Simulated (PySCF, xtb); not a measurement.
Pb(I)(NH2) (H2INPb), SMILES [I][Pb][NH2] (connectivity only; charge and spin as stated), neutral, multiplicity 1. The values are those of a single conformer.

Harmonic wavenumbers (cm⁻¹) from xtb with GFN2-xTB at its own minimum, in rising order: 112, 191, 390, 491, 545, 593, 1555, 3495, 3515.

**Question.** What does PBE-D3(BJ)/def2-SVP (PySCF 2.14.0) give at its own minimum? (Estimate from the structure and the level; the computed values follow.)

**Answer.** 109, 153, 284, 418, 523, 569, 1430, 3444, 3570. Paired by order, the mean absolute difference is 55 cm⁻¹ and the zero-point energies are 15.6 and 15.0 kcal/mol.
